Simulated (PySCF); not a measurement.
Gas-phase reaction: 3 SiI₂ + 3 HI = SiH₃I + 2 SiI₄

Method: PySCF energies (xtb for GFN2) plus ideal-gas RRHO corrections (1 bar). † marks an energy on the PBE0/def2-TZVP geometry and frequencies; other levels use their own. MP2 freezes the core. All species are closed-shell singlets. B3LYP is the form with VWN-RPA correlation. I: scalar-relativistic def2 core potential, no spin-orbit coupling. MP2 isn't extrapolated to the basis-set limit.

```json
[
 {"level": "B3LYP/def2-TZVP†", "ΔH°(298 K), kJ": "-497"},
 {"level": "BLYP/def2-TZVP†", "ΔH°(298 K), kJ": "-427"},
 {"level": "GFN2-xTB", "ΔH°(298 K), kJ": "?"},
 {"level": "HF/def2-TZVP†", "ΔH°(298 K), kJ": "-563"},
 {"level": "M06-2X/def2-TZVP†", "ΔH°(298 K), kJ": "-587"},
 {"level": "MP2/def2-SVP†", "ΔH°(298 K), kJ": "-611"},
 {"level": "PBE/def2-SVP", "ΔH°(298 K), kJ": "?"},
 {"level": "PBE0/def2-QZVP†", "ΔH°(298 K), kJ": "-590"},
 {"level": "PBE0/def2-SVP†", "ΔH°(298 K), kJ": "?"},
 {"level": "r2SCAN/def2-TZVP†", "ΔH°(298 K), kJ": "?"},
 {"level": "ωB97M-V/def2-TZVP†", "ΔH°(298 K), kJ": "-596"}
]
```

Q: Fill in the missing entries.

A: 
- GFN2-xTB, ΔH°(298 K), kJ: -477
- PBE/def2-SVP, ΔH°(298 K), kJ: -514
- PBE0/def2-SVP†, ΔH°(298 K), kJ: -572
- r2SCAN/def2-TZVP†, ΔH°(298 K), kJ: -617
